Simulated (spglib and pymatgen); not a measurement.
## Li$_{2}$EuGeS$_{4}$ in I-42m

Space group I-42m (No. 121); a = 6.5723 Å, b = 6.5723 Å, c = 7.7202 Å, α = 90.00°, β = 90.00°, γ = 90.00°

| atom | site | symmetry | x | y | z |
|---|---|---|---|---|---|
| Li | 4d | -4.. | 0.0000 | 0.5000 | 0.2500 |
| Eu | 2b | -42m | 0.0000 | 0.0000 | 0.5000 |
| Ge | 2a | -42m | 0.0000 | 0.0000 | 0.0000 |
| S | 8i | ..m | 0.3014 | 0.3014 | 0.3345 |

Q: Expand the sites to the full conventional cell.

A: 16 atoms, in fractional coordinates:

```tsv
atom	x	y	z
Li	0.0000	0.5000	0.2500
Li	0.0000	0.5000	0.7500
Li	0.5000	0.0000	0.2500
Li	0.5000	0.0000	0.7500
Eu	0.0000	0.0000	0.5000
Eu	0.5000	0.5000	0.0000
Ge	0.0000	0.0000	0.0000
Ge	0.5000	0.5000	0.5000
S	0.1986	0.1986	0.8345
S	0.1986	0.8014	0.1655
S	0.3014	0.3014	0.3345
S	0.3014	0.6986	0.6655
S	0.6986	0.3014	0.6655
S	0.6986	0.6986	0.3345
S	0.8014	0.1986	0.1655
S	0.8014	0.8014	0.8345
```

Coordinates from mp-629443 of the Materials Project (computed, not measured). Analysis: spglib and pymatgen, 0.01 Å.
